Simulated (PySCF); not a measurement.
PySCF job for Cl₂H₂NTi, SMILES [NH2][Ti]([Cl])[Cl] (connectivity only; charge and spin as stated), neutral, multiplicity 2, TDA-PBE/def2-SVPD. The structure is a stationary point at r2SCAN-D4/def2-SVP. The spin state was assumed, not searched. The isomer is the one that the SMILES or the coordinates give; other isomers of the formula were not compared. The values are those of a single conformer.

```python
import numpy as np
from pyscf import gto, scf, dft, tdscf

mol = gto.M(
    atom='''
    Ti    0.00000000   -0.00000000    0.24039641
    Cl   -0.00000000    1.98073632   -0.74521991
    Cl   -0.00000000   -1.98073631   -0.74521992
    N     0.00000000   -0.00000001    2.09669182
    H    -0.00000000   -0.83366142    2.68595661
    H    -0.00000000    0.83366141    2.68595661
    ''',
    basis='def2-SVPD',
    charge=0,
    spin=1,
    max_memory=1600,
    verbose=4,
)
mf = dft.UKS(mol, xc='pbe').density_fit(auxbasis='def2-universal-jkfit')
mf.grids.level = 3
mf.conv_tol = 1e-9
mf.max_cycle = 100
mf.kernel()
fine, coarse = mf.grids, dft.Grids(mol).set(level=1).build(with_non0tab=True)
for _ in range(3):  # follow internal instabilities
    mf.grids = coarse
    mo, _, stable, _ = mf.stability(return_status=True, nroots=4)
    mf.grids = fine
    if stable:
        break
    mf.kernel(mf.make_rdm1(mo, mf.mo_occ))
mf.grids = dft.Grids(mol).set(level=1).build(with_non0tab=True)  # coarser grid for the response kernel
td = tdscf.TDA(mf)
td.nstates = 10
td.conv_tol = 1e-4
td.positive_eig_threshold = 1e-6
td.kernel(x0=td.get_init_guess(mf, 15))
td.analyze()
```

Log of the run:

```
PySCF version 2.14.0

[INPUT] verbose = 4
[INPUT] num. atoms = 6
[INPUT] num. electrons = 65
[INPUT] charge = 0
[INPUT] spin (= nelec alpha-beta = 2S) = 1
[INPUT] symmetry False subgroup None
[INPUT] Mole.unit = angstrom
[INPUT] Symbol           X                Y                Z      unit          X                Y                Z       unit  Magmom
[INPUT]  1 Ti     0.000000000000   0.000000000000   0.240396410000 AA    0.000000000000   0.000000000000   0.454283376229 Bohr   0.0
[INPUT]  2 Cl     0.000000000000   1.980736320000  -0.745219910000 AA    0.000000000000   3.743049169779  -1.408261532473 Bohr   0.0
[INPUT]  3 Cl     0.000000000000  -1.980736310000  -0.745219920000 AA    0.000000000000  -3.743049150882  -1.408261551370 Bohr   0.0
[INPUT]  4 N      0.000000000000  -0.000000010000   2.096691820000 AA    0.000000000000  -0.000000018897   3.962173307416 Bohr   0.0
[INPUT]  5 H      0.000000000000  -0.833661420000   2.685956610000 AA    0.000000000000  -1.575391764416   5.075722375365 Bohr   0.0
[INPUT]  6 H      0.000000000000   0.833661410000   2.685956610000 AA    0.000000000000   1.575391745519   5.075722375365 Bohr   0.0

nuclear repulsion = 323.387591371823
number of shells = 50
number of NR pGTOs = 216
number of NR cGTOs = 124
basis = def2-SVPD
ecp = {}


[settings echo left out]
init E= -1824.87596029595
  alpha nocc = 33  HOMO = -0.191603095647084  LUMO = -0.184694486313112
  beta  nocc = 32  HOMO = -0.348099434715188  LUMO = -0.191603095647082

WARN: HOMO -0.191603095647084 >= LUMO -0.191603095647082

cycle= 1 E= -1824.83054434332  delta_E= 0.0454  |g|= 0.412  |ddm|= 2.69
  alpha nocc = 33  HOMO = -0.192644227814731  LUMO = -0.13300812913289
  beta  nocc = 32  HOMO = -0.191141771421048  LUMO = -0.140488729119604
  HOMO = -0.191141771421  LUMO = -0.14048872912  gap/eV = 1.37834
cycle= 2 E= -1823.67543381017  delta_E= 1.16  |g|= 1.68  |ddm|= 1.57
  alpha nocc = 33  HOMO = -0.107230261006291  LUMO = -0.0481104190104444
  beta  nocc = 32  HOMO = -0.232476574279628  LUMO = -0.0570458618900966
  HOMO = -0.107230261006  LUMO = -0.0570458618901  gap/eV = 1.36559
cycle= 3 E= -1824.81046545688  delta_E= -1.14  |g|= 0.392  |ddm|= 2.45
  alpha nocc = 33  HOMO = -0.19854343663574  LUMO = -0.138610092075694
  beta  nocc = 32  HOMO = -0.285604796185946  LUMO = -0.149494069374047
  HOMO = -0.198543436636  LUMO = -0.149494069374  gap/eV = 1.33470
cycle= 4 E= -1824.87375022437  delta_E= -0.0633  |g|= 0.26  |ddm|= 2.04
  alpha nocc = 33  HOMO = -0.184380462151866  LUMO = -0.123799044187301
  beta  nocc = 32  HOMO = -0.264313621520712  LUMO = -0.135826676874585
  HOMO = -0.184380462152  LUMO = -0.135826676875  gap/eV = 1.32122
cycle= 5 E= -1824.90524254477  delta_E= -0.0315  |g|= 0.109  |ddm|= 0.283
  alpha nocc = 33  HOMO = -0.175788694328612  LUMO = -0.114058215280232
  beta  nocc = 32  HOMO = -0.267775889766186  LUMO = -0.124792016659141
  HOMO = -0.175788694329  LUMO = -0.124792016659  gap/eV = 1.38769
cycle= 6 E= -1824.91154573236  delta_E= -0.0063  |g|= 0.0155  |ddm|= 0.132
  alpha nocc = 33  HOMO = -0.174698164899365  LUMO = -0.112145471169742
  beta  nocc = 32  HOMO = -0.268957585643891  LUMO = -0.12295092164013
  HOMO = -0.174698164899  LUMO = -0.12295092164  gap/eV = 1.40811
cycle= 7 E= -1824.91167719694  delta_E= -0.000131  |g|= 0.00234  |ddm|= 0.0182
  alpha nocc = 33  HOMO = -0.174830948999918  LUMO = -0.112123102217081
  beta  nocc = 32  HOMO = -0.268743709727672  LUMO = -0.122981902213736
  HOMO = -0.174830949  LUMO = -0.122981902214  gap/eV = 1.41088
cycle= 8 E= -1824.91168140127  delta_E= -4.2e-06  |g|= 0.000681  |ddm|= 0.0064
  alpha nocc = 33  HOMO = -0.174866842854567  LUMO = -0.112098024115449
  beta  nocc = 32  HOMO = -0.268725298442706  LUMO = -0.122944576844992
  HOMO = -0.174866842855  LUMO = -0.122944576845  gap/eV = 1.41288
cycle= 9 E= -1824.91168172974  delta_E= -3.28e-07  |g|= 0.00021  |ddm|= 0.00187
  alpha nocc = 33  HOMO = -0.174899708181137  LUMO = -0.112105936578771
  beta  nocc = 32  HOMO = -0.268777342009396  LUMO = -0.12295610787891
  HOMO = -0.174899708181  LUMO = -0.122956107879  gap/eV = 1.41346
cycle= 10 E= -1824.91168177056  delta_E= -4.08e-08  |g|= 0.000121  |ddm|= 0.000916
  alpha nocc = 33  HOMO = -0.174898691521393  LUMO = -0.112091273221017
  beta  nocc = 32  HOMO = -0.268806132259314  LUMO = -0.122938706018405
  HOMO = -0.174898691521  LUMO = -0.122938706018  gap/eV = 1.41390
cycle= 11 E= -1824.91168178279  delta_E= -1.22e-08  |g|= 3.82e-05  |ddm|= 0.000336
  alpha nocc = 33  HOMO = -0.174892966991231  LUMO = -0.112084840267342
  beta  nocc = 32  HOMO = -0.268803637216148  LUMO = -0.122930674298992
  HOMO = -0.174892966991  LUMO = -0.122930674299  gap/eV = 1.41397
cycle= 12 E= -1824.91168178377  delta_E= -9.77e-10  |g|= 1.14e-05  |ddm|= 0.00013
  alpha nocc = 33  HOMO = -0.174898372655741  LUMO = -0.112090321318359
  beta  nocc = 32  HOMO = -0.268804298344381  LUMO = -0.122937294558243
  HOMO = -0.174898372656  LUMO = -0.122937294558  gap/eV = 1.41393
Extra cycle  E= -1824.91168178319  delta_E= 5.76e-10  |g|= 3.37e-05  |ddm|= 0.000102
converged SCF energy = -1824.91168178319  <S^2> = 0.75598424  2S+1 = 2.0059753
tot grids = 30152
uhf_internal: lowest eigs of H = [0.5407993  0.56932493 0.58149218 0.58183351]
<class 'pyscf.df.df_jk.DFUKS'> wavefunction is stable in the internal stability analysis
tot grids = 30152
Overwritten attributes  positive_eig_threshold  of <class 'pyscf.tdscf.uks.TDA'>


******** <class 'pyscf.tdscf.uks.TDA'> for <class 'pyscf.df.df_jk.DFUKS'> ********
nstates = 10
deg_eia_thresh = 1.000e-03
wfnsym = None
conv_tol = 0.0001
eigh lindep = 1e-12
eigh level_shift = 0
eigh max_cycle = 100


Excitation energies (eV)
[0.74407801 1.32136446 1.33477515 2.11753205 3.55681635 3.73324916
 3.84184254 3.85437732 3.95329627 4.19908726]

** Excitation energies and oscillator strengths **
Excited State   1:      0.74408 eV   1666.28 nm  f=0.0000
      33a ->   34a      0.99899
Excited State   2:      1.32136 eV    938.30 nm  f=0.0012
      33a ->   35a      0.99699
Excited State   3:      1.33478 eV    928.88 nm  f=0.0009
      33a ->   36a      0.99769
Excited State   4:      2.11753 eV    585.51 nm  f=0.0033
      33a ->   37a      0.99767
Excited State   5:      3.55682 eV    348.58 nm  f=0.0000
      32a ->   34a      0.96742
      32b ->   33b     -0.24191
Excited State   6:      3.73325 eV    332.11 nm  f=0.0012
      32a ->   36a     -0.73955
      33a ->   38a      0.22612
      32b ->   36b      0.61489
Excited State   7:      3.84184 eV    322.72 nm  f=0.0004
      33a ->   38a      0.95398
      32b ->   36b     -0.24694
Excited State   8:      3.85438 eV    321.67 nm  f=0.0000
      32a ->   35a      0.97159
      32b ->   35b     -0.22750
Excited State   9:      3.95330 eV    313.62 nm  f=0.0000
      32a ->   34a      0.24076
      32b ->   33b      0.96698
Excited State  10:      4.19909 eV    295.26 nm  f=0.0001
      31a ->   34a     -0.16833
      33a ->   39a     -0.24926
      32b ->   34b      0.94907

** Transition electric dipole moments (AU) **
state          X           Y           Z        Dip. S.      Osc.
  1         0.0000     -0.0000      0.0000      0.0000      0.0000
  2         0.0000      0.1886     -0.0000      0.0356      0.0012
  3        -0.1614      0.0000      0.0000      0.0261      0.0009
  4        -0.0000     -0.0000     -0.2538      0.0644      0.0033
  5         0.0000      0.0133     -0.0000      0.0002      0.0000
  6         0.0000      0.0000     -0.1143      0.0131      0.0012
  7        -0.0000      0.0000      0.0615      0.0038      0.0004
  8         0.0000      0.0000      0.0000      0.0000      0.0000
  9        -0.0000      0.0012     -0.0000      0.0000      0.0000
 10        -0.0346     -0.0000      0.0000      0.0012      0.0001

** Transition velocity dipole moments (imaginary part, AU) **
state          X           Y           Z        Dip. S.      Osc.
  1        -0.0000     -0.0000      0.0000      0.0000      0.0000
  2        -0.0000     -0.0051     -0.0000      0.0000      0.0004
  3         0.0117     -0.0000     -0.0000      0.0001      0.0019
  4         0.0000      0.0000      0.0033      0.0000      0.0001
  5         0.0000      0.0044      0.0000      0.0000      0.0001
  6         0.0000     -0.0000      0.0042      0.0000      0.0001
  7        -0.0000      0.0000     -0.0002      0.0000      0.0000
  8         0.0000     -0.0000     -0.0000      0.0000      0.0000
  9         0.0000      0.0068     -0.0000      0.0000      0.0002
 10        -0.0107      0.0000     -0.0000      0.0001      0.0005

** Transition magnetic dipole moments (imaginary part, AU) **
state          X           Y           Z
  1         0.0000      0.0000     -1.4158
  2         0.1063     -0.0000      0.0000
  3         0.0000      1.1597      0.0000
  4        -0.0000      0.0000     -0.0000
  5        -0.3285      0.0000      0.0000
  6         0.0000      0.0000      0.0000
  7        -0.0000     -0.0000     -0.0000
  8         0.0000     -0.0000      0.2638
  9        -0.5194     -0.0000      0.0000
 10         0.0000     -0.6603     -0.0000
```

The calculation finished and met its thresholds.
